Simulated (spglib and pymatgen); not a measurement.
SrGa3Pd: orthorhombic, a = 6.4370 Å, b = 10.4138 Å, c = 6.0114 Å, α = 90.00°, β = 90.00°, γ = 90.00°.

Give the spacings of the planes (2 -2 1) and (3 -1 1) and the angle between them.

d(2 -2 1) = 2.492 Å, d(3 -1 1) = 1.984 Å, angle between normals 19.3°; both lie in the zone [-1 1 4].

Compute d for (-1 3 0) and (1 -1 1) and their interplanar angle.

d(-1 3 0) = 3.055 Å, d(1 -1 1) = 4.048 Å, angle between normals 129.8°; both lie in the zone [3 1 -2].

Give the spacings of the planes (2 -1 3) and (0 -1 3) and the angle between them.

d(2 -1 3) = 1.679 Å, d(0 -1 3) = 1.968 Å, angle between normals 31.4°; both lie in the zone [0 -3 -1].

Structure: Materials Project mp-1080133, relaxed with DFT. (spglib and pymatgen; tolerance 0.01 Å.)
